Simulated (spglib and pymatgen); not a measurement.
# Nd₂MgNi₂ in P4/mbm

```cif
data_Mg2Nd4Ni4
_chemical_formula_sum 'Nd4 Mg2 Ni4'
_space_group_name_H-M_alt 'P4/mbm'
_space_group_IT_number 127
_space_group_name_Hall '-P 4 2ab'
_cell_length_a 7.47743
_cell_length_b 7.47743
_cell_length_c 3.86695
_cell_angle_alpha 90.000
_cell_angle_beta 90.000
_cell_angle_gamma 90.000
loop_
_atom_site_label
_atom_site_type_symbol
_atom_site_symmetry_multiplicity
_atom_site_Wyckoff_symbol
_atom_site_fract_x
_atom_site_fract_y
_atom_site_fract_z
_atom_site_occupancy
Nd1 Nd 4 h 0.32486 0.17514 0.50000 1
Mg1 Mg 2 a 0.00000 0.00000 0.00000 1
Ni1 Ni 4 g 0.11665 0.38335 0.00000 1
```

Problem. Decompose the zone-centre vibrations into irreducible representations and say which are IR or Raman active.

Solution. Point group 4/mmm, 10 atoms in the primitive cell, 30 modes. Γ = 2A1g + 2A2g + 2B1g + 2B2g + 2Eg + A1u + 3A2u + 2B1u + 6Eu. Acoustic: A2u + Eu. IR active: 2A2u + 5Eu. Raman active: 2A1g + 2B1g + 2B2g + 2Eg. Silent: 2A2g + A1u + 2B1u. (Labels as in phonopy's character tables, standard setting.)

Structure: Materials Project mp-5925, relaxed with DFT. (spglib and pymatgen; tolerance 0.01 Å.)
